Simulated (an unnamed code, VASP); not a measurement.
# Hf3N2O2 in two plane-wave programs

Wanted: the spread between two codes on one cell, functional and k mesh. Of the first pair: The structure shown is the start of the unnamed-code relaxation below; VASP solves that cell, so the two are compared at the walk's first step.

Program: the unnamed code. Level of theory: plane waves, with VASP 6.6.1 beside it; r2SCAN. Results are calculated unless marked as measured.

## Step 1: The structure

The cell holds 7 atoms: 2 O, 3 Hf and 2 N. Cell: a = 3.250 Å, b = 3.250 Å, c = 21.700 Å, α = 90.0°, β = 90.0°, γ = 120.0°. It derives from Hf3N2. Kind MXene sheet; termination O; lattice typed, then relaxed in the plane. Vacuum lies along c.

Structure file:

```cif
data_structure
_symmetry_space_group_name_H-M 'P 1'
_symmetry_Int_Tables_number 1
_cell_length_a 3.2500
_cell_length_b 3.2500
_cell_length_c 21.7000
_cell_angle_alpha 90.000
_cell_angle_beta 90.000
_cell_angle_gamma 120.000
_cell_volume 198.50
loop_
_atom_site_label
_atom_site_type_symbol
_atom_site_fract_x
_atom_site_fract_y
_atom_site_fract_z
_atom_site_occupancy
O1 O 0.66667 0.33333 0.65438 1
O2 O 0.66667 0.33333 0.34562 1
Hf3 Hf 0.33333 0.66667 0.61060 1
Hf4 Hf 0.66667 0.33333 0.50000 1
Hf5 Hf 0.00000 0.00000 0.38940 1
N6 N 0.00000 0.00000 0.55530 1
N7 N 0.33333 0.66667 0.44470 1
```

## Step 2: unnamed code: relaxation, r2SCAN

The unnamed code runs on its default PAW (the set named soft_2) files.

The two programs are compared at the cell with which this relaxation starts, whose forces are those of its first step.

input.yaml

```yaml
crystal:
  lattice:
    - [3.25, 0.0, 0.0]
    - [-1.625, 2.8145825623, 0.0]
    - [0.0, 0.0, 21.7]
  atoms:
    - { symbol: O, position: [0.666666667, 0.333333333, 0.65437788] }
    - { symbol: Hf, position: [0.333333333, 0.666666667, 0.610599078] }
    - { symbol: "N", position: [0.0, 0.0, 0.555299539] }
    - { symbol: Hf, position: [0.666666667, 0.333333333, 0.5] }
    - { symbol: "N", position: [0.333333333, 0.666666667, 0.444700461] }
    - { symbol: Hf, position: [0.0, 0.0, 0.389400922] }
    - { symbol: O, position: [0.666666667, 0.333333333, 0.34562212] }
kpoints:
  mp_grid: { grid: [12, 12, 1] }
scf:
  occupations: { method: fermi_dirac, width: 0.05 }
  n_extra_bands: 8
hamiltonian:
  xc: r2scan
  pseudopotentials: { kind: paw }
output:
  forces: true
  write_potential: true
  volumetric_format: []
relax:
  f_tol: 0.03
  max_steps: 45
  cell: { fix: [c, alpha, beta] }
```

The run is started by

```
> dft run input.yaml --threads 8 --pin off --max-ram 12288MiB --backend cpu --events-out ev --progress --plain --runs-dir out
```

Numbers of over 12 decimals in the logs are rounded to 6 here.

What it wrote:

```text
scf.n_extra_bands = 8 over 50 filled bands (N_el = 100.0): the run solves 58 bands
Engine: dft, aarch64-unknown-linux-gnu
Pseudopotentials: kind: paw
Pseudopotential: O, paw, valence charge 6, recommended cutoff 500 eV (meta_gga), O.paw
Pseudopotential: Hf, paw, valence charge 26, recommended cutoff 500 eV (meta_gga), Hf.paw
Pseudopotential: N, paw, valence charge 5, recommended cutoff 500 eV (meta_gga), N.paw
Functional definition: r2SCAN
  parameter k0 = 0.174
  parameter k1 = 0.065
  parameter a1 = 4.9479
  exchange = r2scan_x(k0 = k0, k1 = k1, a1 = a1)
  correlation = r2scan_c
Crystal: 7 atoms, lattice volume = 198.498 Å³
Basis set: ecut = 500 eV, 4969 PW (Γ), exchange–correlation on 96×96×640 points (64 copies of the dense FFT grid, shifted against one another)
Bands: 58, of which v1, the nominal top of the filled ones, is band 50 counted from 1 (49 counted from 0)
Symmetry: 12 space group operations
Space group: P-3m1 (ITA 164), of the structure as read, at distance tolerance 5.8e-5 Å
k-points: 19 of 144
Non-local potential: O, projectors of the file, l = 0: 2, l = 1: 2, l = 2: 1
Non-local potential: Hf, projectors of the file, l = 0: 3, l = 1: 2, l = 2: 2, l = 3: 3
Non-local potential: N, projectors of the file, l = 0: 2, l = 1: 2, l = 2: 1
PAW form: soft (Blöchl's): semilocal exchange-correlation on the pseudo side does not see the compensation charge
PAW frozen core: O, regenerated for the run's functional (the file was generated under x = pbe(κ = 0.804, μ = 0.219515), c = pbe(β = 0.066725))
PAW frozen core: Hf, regenerated for the run's functional (the file was generated under x = pbe(κ = 0.804, μ = 0.219515), c = pbe(β = 0.066725))
PAW frozen core: N, regenerated for the run's functional (the file was generated under x = pbe(κ = 0.804, μ = 0.219515), c = pbe(β = 0.066725))
PAW one-centre angular grid: O, 302 points (default); XC on 160 Gauss nodes
PAW one-centre angular grid: Hf, 974 points (default); XC on 160 Gauss nodes
PAW one-centre angular grid: N, 302 points (default); XC on 160 Gauss nodes
Initial density: superposition of atomic densities (neutral atoms: chi_scale 0, normalization atom), corrected by the library's trained network
Initial wavefunctions: pseudopotential atomic-orbital guess
Functional: x = r2scan, c = r2scan; τ floored in thin density (d = 2e-4 eV/Å³)
SCF iter   1: F=—  HF=-49117.802364 eV  |F-HF|=—  |Δ(HF+E_count)|=         —  Δρ=8.14e-3  dr2=1.71e-1  dr2_τ=4.94e-1  ethr=1.77e-3  ⟨swp⟩=7.5  Hψ=4673  notcnv=0  defer=21
preconditioner: auto → LDOS  [metal: Δε(μ)=0.145 eV  Ē_g=18.475 eV  σ=0.050 eV  W_gap=0.46  n_scr=58 (ndim 8)  ℏωp=25.6 eV  f_vac=0.595  D(μ)=1.45/eV (n_scr^D=6)  β→1.0]
SCF iter   2: F=—  HF=-49118.072473 eV  |F-HF|=—  |Δ(HF+E_count)|=   2.70e-1  Δρ=7.13e-3  dr2=7.15e-2  dr2_τ=1.43e-2  ethr=1.71e-4  ⟨swp⟩=5.1  Hψ=3143  notcnv=0  defer=36
SCF iter   3: F=—  HF=-49117.966025 eV  |F-HF|=—  |Δ(HF+E_count)|=   1.06e-1  Δρ=1.94e-3  dr2=4.66e-3  dr2_τ=1.68e-3  ethr=7.15e-5  ⟨swp⟩=3.1  Hψ=2614  notcnv=0  defer=36
SCF iter   4: F=—  HF=-49117.961531 eV  |F-HF|=—  |Δ(HF+E_count)|=   4.49e-3  Δρ=9.32e-4  dr2=1.47e-3  dr2_τ=1.96e-4  ethr=4.66e-6  ⟨swp⟩=3.0  Hψ=2574  notcnv=0  defer=36
SCF iter   5: F=—  HF=-49117.961273 eV  |F-HF|=—  |Δ(HF+E_count)|=   2.58e-4  Δρ=1.45e-4  dr2=2.91e-5  dr2_τ=9.37e-6  ethr=1.47e-6  ⟨swp⟩=2.4  Hψ=1852  notcnv=0  defer=36
SCF iter   6: F=—  HF=-49117.961369 eV  |F-HF|=—  |Δ(HF+E_count)|=   9.61e-5  Δρ=4.42e-5  dr2=2.25e-6  dr2_τ=2.10e-7  ethr=2.91e-8  ⟨swp⟩=3.2  Hψ=2679  notcnv=0  defer=36
SCF iter   7: F=—  HF=-49117.961374 eV  |F-HF|=—  |Δ(HF+E_count)|=   5.03e-6  Δρ=2.42e-5  dr2=1.26e-6  dr2_τ=1.08e-7  ethr=2.25e-9  ⟨swp⟩=2.4  Hψ=2089  notcnv=0  defer=36
SCF iter   8: F=—  HF=-49117.961374 eV  |F-HF|=—  |Δ(HF+E_count)|=   4.72e-7  Δρ=9.12e-6  dr2=1.62e-7  dr2_τ=1.14e-8  ethr=1.26e-9  ⟨swp⟩=2.6  Hψ=2001  notcnv=0  defer=36
SCF iter   9: F=-49117.961375 eV  HF=-49117.961375 eV  |F-HF|=9.60e-9  |Δ(HF+E_count)|=   2.15e-7  Δρ=2.77e-6  dr2=1.42e-8  dr2_τ=6.07e-10  ethr=1.00e-10  ⟨swp⟩=11.9  Hψ=10358  notcnv=0
SCF 1 converged in 9 iterations: F = -49117.961375 eV  dr2 = 1.42e-8
  Residual-converged pass: ⟨swp⟩=1.1  Hψ=1179  notcnv=0  max |occ|·‖R‖ = 7.0e-9 eV (tolerance 1.0e-8 eV)  dr2=1.42e-8  dr2_τ=6.07e-10  dr2_onsite=1.40e-8  max |Δocc| = 1.2e-11
  greatest PAW one-centre occupation: 0.998 electrons in one spin orbital (limit 2), on the Hf atom at site 5 (counted from 0), in its partial waves of l = 3
relax step   1: F+E_penalty+E_count = -49117.96137471 eV  Δ(F+E_penalty+E_count) = +0.000e0 eV  max|allowed force component| = 1.864e0 eV/Å  Δτ_max = 0.0000 Å  P = +3.945 GPa  Ω = 198.498 Å³  fix = [c, alpha, beta]  reactions: c +9.430 GPa  (9 SCF iters, dr2 threshold 1.00e-7 eV, accepted)
Crystal: 7 atoms, lattice volume = 197.267 Å³
[...]
SCF iter   3: F=—  HF=-49118.490932 eV  |F-HF|=—  |Δ(HF+E_count)|=   2.96e-8  Δρ=3.97e-6  dr2=2.54e-8  dr2_τ=4.99e-9  ethr=7.71e-11  ⟨swp⟩=2.6  Hψ=2075  notcnv=0
SCF iter   4: F=—  HF=-49118.490932 eV  |F-HF|=—  |Δ(HF+E_count)|=   2.65e-8  Δρ=1.53e-6  dr2=4.18e-9  dr2_τ=1.80e-10  ethr=2.54e-11  ⟨swp⟩=2.6  Hψ=2089  notcnv=0
SCF iter   5: F=—  HF=-49118.490932 eV  |F-HF|=—  |Δ(HF+E_count)|=   3.69e-9  Δρ=7.06e-7  dr2=1.02e-9  dr2_τ=7.37e-11  ethr=4.18e-12  ⟨swp⟩=3.1  Hψ=2272  notcnv=0
SCF iter   6: F=—  HF=-49118.490932 eV  |F-HF|=—  |Δ(HF+E_count)|=  7.13e-10  Δρ=4.67e-7  dr2=3.22e-10  dr2_τ=5.01e-11  ethr=1.02e-12  ⟨swp⟩=2.5  Hψ=2120  notcnv=0
SCF iter   7: F=-49118.490932 eV  HF=-49118.490932 eV  |F-HF|=1.46e-11  |Δ(HF+E_count)|=  4.00e-10  Δρ=5.22e-8  dr2=3.33e-12  dr2_τ=4.78e-13  ethr=1.00e-12  ⟨swp⟩=7.8  Hψ=7607  notcnv=0
SCF 6 converged in 7 iterations: F = -49118.490932 eV  dr2 = 3.33e-12
relax step   6: F+E_penalty+E_count = -49118.49093181 eV  Δ(F+E_penalty+E_count) = +7.115e-4 eV  max|allowed force component| = 1.612e-2 eV/Å  Δτ_max = 0.0000 Å  P = -0.013 GPa  Ω = 194.099 Å³  fix = [c, alpha, beta]  reactions: c +0.042 GPa  stress off target by 4.08e-2 GPa on what of the cell is left free  SCF on the basis re-selected at this cell (its energy is not comparable with the rows above)  (7 SCF iters)
basis re-selected at this cell: Δ(F+E_penalty+E_count) = +7.115e-4 eV, ΔP = +0.001 GPa vs the last step (what re-selecting the basis moved, of the pressure what is left beyond the Pulay correction that the steps carried, after the strain that the cell walked since its last selection, with what the two solves' SCF thresholds leave and, on support functions, any second-order correction that the steps lacked; it is no m [...]
WARN: The output density's exchange-correlation potential varies sharply where the density is thin. Do not read a vacuum level from v_tot or v_xc, or from such a field of the output density. On a cell that repeats whose density bears no net charge and no dipole along the vacuum's axis use v_es (v_loc + v_h of the components); under efield.dipole_correction with no amplitude use v_es + v_field, which holds any externa [...]
SCF converged after 7 iterations
Free energy (F): -49118.490932 eV
Harris-Foulkes:  -49118.490932 eV  (|F-HF|=1.46e-11)
Internal energy: -49118.479034 eV  (E = F + TS)
E sigma→0 (E₀):  -49118.484983 eV
Entropy (-TS):   -0.011898 eV (-1.700 meV/atom)
Fermi energy:    6.347965 eV
--- Per-component energies (eV) ---
  E_band       = -1216.863887
  E_kinetic    = 1889.295463
  E_local      = -158853.379246  (includes V_loc(G=0)·N_el)
  E_nonlocal   = -3558.851568
  E_hartree    = 78175.322049
  E_xc         = -1119.458195
  E_vxc        = -1264.937417  (∫ρ·V_xc dr)
  E_paw        = -21433.391386  (= ΣΔE_a)
  E_vpaw       = 4153.595297  (= ΣTr[D̂ρ^β])
  E_aug_tail   = 0.002028  (compensation charges beyond the density's cutoff)
  E_vtau       = 66.767474  (kinetic-family band-sum trace: ∫τ·v_τ [+ j·A + Jᵃ·Aᵃ] dr)
  E_ewald      = 55781.140266
  E_core_change = 0.841555  (= ΣΔE_core)
  E_smearing   = -0.011898  (= −TS)
  E_closure    = 0.000000  (closes the sum)
  Σ components = -49118.490932   (vs F -49118.490932, Δ=0.00e0)
--- Forces (eV/Å), atoms counted from 1 ---
  atom   1  O      0.00000000    -0.00000000    -0.00817019
  atom   2  Hf     0.00000000    -0.00000000     0.01611500
  atom   3  N     -0.00000000    -0.00000000     0.00898014
  atom   4  Hf     0.00000000     0.00000000     0.00000000
  atom   5  N      0.00000000     0.00000000    -0.00898014
  atom   6  Hf     0.00000000     0.00000000    -0.01611500
  atom   7  O      0.00000000     0.00000000     0.00817019
  max |Σ_I F_I| component: 2.31e-18 eV/Å
--- Stress (GPa, compression-positive) ---
       -0.040808       0.000000       0.000000
       -0.000000      -0.040808       0.000000
        0.000000      -0.000000       0.041914
  P = ⅓ Tr σ = -0.0132 GPa (-0.132 kbar)
--- Band table (eV; the first three rows and the last of 19) ---
  k-point 0: bands = [... 46 lower, 2.3660, 2.6953, 2.6953, 6.3603, 6.5798, 6.5798, 7.8399, 7.8399, ... 4 higher]
  k-point 1: bands = [... 46 lower, 2.2074, 2.4922, 2.5127, 6.1637, 6.6938, 6.8110, 7.7286, 7.9763, ... 4 higher]
  k-point 2: bands = [... 46 lower, 1.6266, 2.1477, 2.3691, 5.5857, 7.0941, 7.3402, 7.4709, 8.4531, ... 4 higher]
  k-point 18: bands = [... 46 lower, 0.9693, 1.1177, 1.3044, 7.1212, 7.1212, 8.1599, 8.5103, 8.5103, ... 4 higher]
--- Relaxed structure (5 steps of the walk, 5 accepted, 1 SCFs on fresh bases) ---
  F+E_penalty+E_count = -49118.49093181 eV   max|allowed force component| = 1.612e-2 eV/Å   (the final SCF, on the basis selected at the relaxed cell)
  cell:  # Å, volume = 194.0988 Å³
    - [3.213781, 0, 0]
    - [-1.606890, 2.783216, 0]
    - [0, 0, 21.7]
  atoms:
    - { symbol: O, position: [0.666667, 0.333333, 0.665378] }
    - { symbol: Hf, position: [0.333333, 0.666667, 0.620968] }
    - { symbol: N, position: [1.3198501236836635e-17, -2.6848387458176902e-17, 0.563111] }
    - { symbol: Hf, position: [0.666667, 0.333333, 0.500000] }
    - { symbol: N, position: [0.333333, 0.666667, 0.436889] }
    - { symbol: Hf, position: [1.060479490738583e-17, -3.203580011707851e-17, 0.379032] }
    - { symbol: O, position: [0.666667, 0.333333, 0.334622] }
```

Wall time 45 s (8 threads of Arm Neoverse N1, shared host); peak memory 1.4 GiB.

(Part 1 of 2 ends here.)

[Lines on the potential files, build, host, timing and source positions are cut from VASP's logs without a mark.]

[Logs are printed without paths, hosts, clocks, repeated set-up lines and the standing remarks that a program may print on its own settings, such as how far it seeks lower states.]

[Hosts, paths, dates, database ids (printed as entryN), source tags and the programs' standing remarks are cut or masked in the printed files.]

[VASP runs that did not converge can be left out without a line of their own.]
